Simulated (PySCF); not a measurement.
Gas-phase reaction: 2 BH + 2 F ⇌ BH2F + BF

Method: PySCF energies plus ideal-gas RRHO corrections (1 bar). † marks an energy on the PBE0/def2-TZVP geometry and frequencies; other levels use their own. 6-31G* has spherical d functions here. Open shells (unrestricted): F (multiplicity 2); the rest are closed-shell singlets. Spin-orbit splitting is ignored; it lowers the true energy and changes the entropy of F. BH2F: computed as isolated molecules; such fragments, hydroxides, amides, oligomers or adducts are transient or little studied in the gas.

```tsv
level	ΔH°(298 K), kJ
BLYP/def2-TZVP†	?
HF/6-31G*	?
PBE/def2-SVP	-1561
PBE/def2-TZVP†	?
PBE0/def2-SVP†	-1499
ωB97M-V/def2-TZVP†	-1475
```

Problem. Fill in the missing entries.

Solution. 
- BLYP/def2-TZVP†, ΔH°(298 K), kJ: -1482
- HF/6-31G*, ΔH°(298 K), kJ: -1172
- PBE/def2-TZVP†, ΔH°(298 K), kJ: -1525
